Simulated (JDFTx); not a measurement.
An input for a modified build of JDFTx (ZrOs(100), CANDLE, water, 1 M NaF; bohr, hartree) and the course of its log:

```
lattice \
  6.1916687501 0.0000000000 0.0000000000 \
  0.0000000000 6.1916687501 0.0000000000 \
  0.0000000000 0.0000000000 42.7078104165
coords-type Lattice
ion Os 0.0000000000 0.0000000000 -0.1323628963 0
ion Os 0.0000000000 0.0000000000 0.0000000000 0
ion Os 0.0000000000 0.0000000000 0.1323628963 0
ion Zr 0.5000000000 0.5000000000 -0.0724887170 0
ion Zr 0.5000000000 0.5000000000 0.0724887170 0
ion-species pseudo/os_pbe_v1.2.upf
ion-species pseudo/zr_pbe_v1.upf
elec-cutoff 20 100
elec-ex-corr gga-PBE
coulomb-interaction Slab 001
coulomb-truncation-embed 0 0 0
kpoint-folding 6 6 1
elec-smearing Fermi 0.01
elec-n-bands 48
target-mu -0.122743
electronic-scf nIterations 100 energyDiffThreshold 1e-07
fluid LinearPCM
pcm-variant CANDLE
fluid-solvent H2O
fluid-cation Na+ 1
fluid-anion F- 1
fluid-minimize nIterations 400 knormThreshold 1e-12
wavefunction read f1.wfns
elec-initial-eigenvals f1.eigenvals
elec-initial-fillings read f1.fillings
fluid-initial-state f1.fluidState
dump-name f1_u0.$VAR
dump End State Ecomponents EigStats BandEigs Forces ElecDensity IonicPositions Fillings Kpoints Dtot FluidDebug BoundCharge FluidDensity
```

```
[one cycle in 5 is shown, and the last three; fluid-solver lines are left out]
	FillingsUpdate:  mu: -0.122743000  nElectrons: 74.049845
SCF: Cycle:  0   G: -361.198077571760336   dG: +6.537e-01   |Residual|: 1.271e-01   |deigs|: 4.182e-06
	FillingsUpdate:  mu: -0.122743000  nElectrons: 72.978774
SCF: Cycle:  5   G: -361.751588499423008   dG: +5.854e-03   |Residual|: 5.623e-02   |deigs|: 2.798e-04
	FillingsUpdate:  mu: -0.122743000  nElectrons: 74.214753
SCF: Cycle: 10   G: -361.056768368997098   dG: -3.301e-01   |Residual|: 1.336e-01   |deigs|: 4.344e-03
	FillingsUpdate:  mu: -0.122743000  nElectrons: 74.361952
SCF: Cycle: 15   G: -360.945058571083621   dG: -1.769e-01   |Residual|: 1.483e-01   |deigs|: 2.154e-03
	FillingsUpdate:  mu: -0.122743000  nElectrons: 73.574378
SCF: Cycle: 20   G: -361.456722047581877   dG: +1.171e-01   |Residual|: 9.920e-02   |deigs|: 2.869e-03
	FillingsUpdate:  mu: -0.122743000  nElectrons: 73.444308
SCF: Cycle: 25   G: -361.518944803028205   dG: -4.899e-02   |Residual|: 9.165e-02   |deigs|: 1.630e-03
	FillingsUpdate:  mu: -0.122743000  nElectrons: 75.089198
SCF: Cycle: 30   G: -360.399446219224046   dG: +1.064e+00   |Residual|: 1.820e-01   |deigs|: 1.268e-02
	FillingsUpdate:  mu: -0.122743000  nElectrons: 74.130107
SCF: Cycle: 35   G: -361.005652823804041   dG: +2.155e-02   |Residual|: 1.404e-01   |deigs|: 6.597e-04
	FillingsUpdate:  mu: -0.122743000  nElectrons: 73.963940
SCF: Cycle: 40   G: -361.024547693456839   dG: +3.170e-01   |Residual|: 1.306e-01   |deigs|: 6.605e-03
	FillingsUpdate:  mu: -0.122743000  nElectrons: 73.386922
SCF: Cycle: 45   G: -361.555636430655568   dG: -3.501e-01   |Residual|: 8.429e-02   |deigs|: 5.836e-03
	FillingsUpdate:  mu: -0.122743000  nElectrons: 73.709970
SCF: Cycle: 50   G: -361.375128750872022   dG: +2.157e-01   |Residual|: 1.076e-01   |deigs|: 4.751e-03
	FillingsUpdate:  mu: -0.122743000  nElectrons: 75.154081
SCF: Cycle: 55   G: -360.354041918890516   dG: +1.082e+00   |Residual|: 1.847e-01   |deigs|: 1.259e-02
	FillingsUpdate:  mu: -0.122743000  nElectrons: 74.031149
SCF: Cycle: 60   G: -361.154385713501597   dG: -1.706e-02   |Residual|: 1.305e-01   |deigs|: 2.803e-04
	FillingsUpdate:  mu: -0.122743000  nElectrons: 74.055450
SCF: Cycle: 65   G: -361.024788813719113   dG: -2.004e-01   |Residual|: 1.373e-01   |deigs|: 2.132e-03
	FillingsUpdate:  mu: -0.122743000  nElectrons: 72.933923
SCF: Cycle: 70   G: -361.505646567435917   dG: +1.844e-02   |Residual|: 7.827e-02   |deigs|: 1.780e-03
	FillingsUpdate:  mu: -0.122743000  nElectrons: 72.923452
SCF: Cycle: 75   G: -361.495393551359314   dG: -8.911e-04   |Residual|: 7.868e-02   |deigs|: 2.291e-03
	FillingsUpdate:  mu: -0.122743000  nElectrons: 67.731516
SCF: Cycle: 80   G: -355.695810477594137   dG: +1.227e+00   |Residual|: 3.242e-01   |deigs|: 2.296e-03
	FillingsUpdate:  mu: -0.122743000  nElectrons: 69.150707
SCF: Cycle: 85   G: -358.964073083250980   dG: -1.042e+00   |Residual|: 2.160e-01   |deigs|: 2.602e-03
	FillingsUpdate:  mu: -0.122743000  nElectrons: 74.798622
SCF: Cycle: 90   G: -360.273199118090474   dG: +3.960e-01   |Residual|: 1.897e-01   |deigs|: 8.457e-03
	FillingsUpdate:  mu: -0.122743000  nElectrons: 73.847434
SCF: Cycle: 95   G: -361.057514489880134   dG: -1.170e-01   |Residual|: 1.323e-01   |deigs|: 1.538e-03
	FillingsUpdate:  mu: -0.122743000  nElectrons: 72.479745
SCF: Cycle: 97   G: -361.696706873772257   dG: -6.887e-01   |Residual|: 5.885e-02   |deigs|: 1.884e-02
	FillingsUpdate:  mu: -0.122743000  nElectrons: 72.526063
SCF: Cycle: 98   G: -361.671169601786119   dG: +2.554e-02   |Residual|: 6.152e-02   |deigs|: 1.185e-03
	FillingsUpdate:  mu: -0.122743000  nElectrons: 66.311012
SCF: Cycle: 99   G: -324.121460061073435   dG: +3.755e+01   |Residual|: 1.244e+00   |deigs|: 1.064e+00
SCF: None of the convergence criteria satisfied after 100 iterations.
IonicMinimize: Iter:   0  G: -324.121460061073435  |grad|_K:  0.000e+00
IonicMinimize: Converged (|grad|_K<1.000000e-04).
```

This run gave no converged result. The electronic loop ended without meeting its threshold, so the last energy, electron count and forces aren't results.
